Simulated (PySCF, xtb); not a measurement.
disilene (H4Si2), SMILES [SiH2]=[SiH2].

Harmonic wavenumbers (cm⁻¹) from GFN2-xTB in xtb at its own minimum, in rising order: 284, 294, 306, 391, 461, 638, 864, 870, 2168, 2175, 2192, 2199.

Problem. What does TPSSh-D3(BJ)/def2-TZVP in PySCF give at its own minimum? (An estimate is asked for; the answer gives what the named calculation found.)

Solution. 259, 341, 473, 537, 576, 607, 910, 956, 2253, 2258, 2273, 2283. Paired by order, the mean absolute difference is 83 cm⁻¹ and the zero-point energies are 18.4 and 19.6 kcal/mol.
